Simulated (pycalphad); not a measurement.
# Phase fractions of Al-14.15Li-10.53Cu (at.%)

Computed with pycalphad from the COST 507 light-alloy database (1999), at 1 atm. The data set is of 1999 and partly superseded. Phase fractions are per mole of atoms.

```json
[
 {"T (°C)": "552", "LIQUID": "1.000", "FCC_A1": "-", "ALCULI_T1": "-", "ALCULI_T2": "-"},
 {"T (°C)": "502", "LIQUID": "-", "FCC_A1": "0.597", "ALCULI_T1": "0.403", "ALCULI_T2": "-"},
 {"T (°C)": "452", "LIQUID": "-", "FCC_A1": "0.574", "ALCULI_T1": "0.399", "ALCULI_T2": "0.027"},
 {"T (°C)": "402", "LIQUID": "-", "FCC_A1": "0.550", "ALCULI_T1": "0.388", "ALCULI_T2": "0.062"},
 {"T (°C)": "352", "LIQUID": "-", "FCC_A1": "0.531", "ALCULI_T1": "0.378", "ALCULI_T2": "0.091"},
 {"T (°C)": "302", "LIQUID": "-", "FCC_A1": "0.516", "ALCULI_T1": "0.369", "ALCULI_T2": "0.115"},
 {"T (°C)": "252", "LIQUID": "-", "FCC_A1": "0.504", "ALCULI_T1": "0.361", "ALCULI_T2": "0.134"}
]
```

Database names, with the compositions (at.%) that they take in these runs: ALCULI_T1: Al 50 Li 25 Cu 25; ALCULI_T2: Al 57 Li 32 Cu 11. FCC_A1 is fcc.
